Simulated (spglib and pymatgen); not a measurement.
# K₂Pt: a form to analyse

```yaml
crystal:
  lattice:
    - [0.00000, 3.78146, 3.78146]
    - [3.78146, 0.00000, 3.78146]
    - [3.78146, 3.78146, 0.00000]
  atoms:
    - { symbol: K, position: [0.75000, 0.75000, 0.75000] }
    - { symbol: K, position: [0.25000, 0.25000, 0.25000] }
    - { symbol: Pt, position: [0.00000, 0.00000, 0.00000] }
```

Q: Convert this structure to an XYZ file.

A: 
```xyz
3
Lattice="0.0000 3.7815 3.7815 3.7815 0.0000 3.7815 3.7815 3.7815 0.0000" Properties=species:S:1:pos:R:3 pbc="T T T"
K      5.6722     5.6722     5.6722
K      1.8907     1.8907     1.8907
Pt     0.0000     0.0000     0.0000
```

Structure: Materials Project mp-1062676, relaxed with DFT. By spglib and pymatgen, symprec 0.01 Å.
